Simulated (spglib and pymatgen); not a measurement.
```
CELL_PARAMETERS angstrom
      9.95108     0.00000     0.00000
      0.00000     5.17514     0.00000
     -0.26325     0.00000     8.51788
ATOMIC_POSITIONS crystal
  Cs 0.50000 0.53189 0.75000
  Cs 0.50000 0.46811 0.25000
  Nd 0.00000 0.49559 0.75000
  Nd 0.00000 0.50441 0.25000
  Mo 0.80660 0.02242 0.49213
  Mo 0.19340 0.97758 0.50787
  Mo 0.19340 0.02242 0.00787
  Mo 0.80660 0.97758 0.99213
  O  0.64503 0.11168 0.98401
  O  0.35497 0.88832 0.01599
  O  0.35497 0.11168 0.51599
  O  0.64503 0.88832 0.48401
  O  0.81778 0.23349 0.32408
  O  0.18222 0.76651 0.67592
  O  0.18222 0.23349 0.17592
  O  0.81778 0.76651 0.82408
  O  0.93107 0.24600 0.99678
  O  0.06893 0.75400 0.00322
  O  0.06893 0.24600 0.50322
  O  0.93107 0.75400 0.49678
  O  0.81524 0.23368 0.66112
  O  0.18476 0.76632 0.33888
  O  0.18476 0.23368 0.83888
  O  0.81524 0.76632 0.16112
```

Question: Compute the reciprocal basis b1, b2, b3 (a_i·b_j = 2π δ_ij).

Answer: rows in 1/Å:
```
0.6314  0.0000  0.0195
0.0000  1.2141  0.0000
0.0000  0.0000  0.7376
```

Zone volume 0.5655 Å⁻³.

Question: Reduce the Γ-centred 5×9×5 Monkhorst–Pack mesh by symmetry and time reversal: how many points are left?

Answer: 65 of 225.

The structure is the DFT-relaxed one (GGA, GGA+U or r2SCAN) of Materials Project entry mp-1213270. Worked out with spglib and pymatgen to 0.01 Å.
